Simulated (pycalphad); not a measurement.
Source of the numbers: pycalphad with the COST 507 light-alloy database (1999); pressure 1 atm. These are 1990s assessments: newer ones move some temperatures and phases. Diffusion is slow at the low end, where real alloys seldom reach equilibrium.

Problem. How does the equilibrium phase assembly of Ti-72.4Mn (at.%) change on cooling from 2150 K to 500 K?

Solution. 
| T (K) | phases above | phases below |
|---|---|---|
| 1585.0 | liquid | LAVES_C14 + liquid |
| 1523.5 | LAVES_C14 + liquid | LAVES_C14 + MN3TI |
| 1222.3 | LAVES_C14 + MN3TI | LAVES_C14 + MN4TI |
| 1197.7 | LAVES_C14 + MN4TI | α-Mn + LAVES_C14 |
Changes were sought between steps of 75 K, so a narrower field can be missed.

Database names, with the compositions (at.%) that they take in these runs: LAVES_C14: Mn 67-71 Ti 29-33; MN3TI: Mn 75 Ti 25.
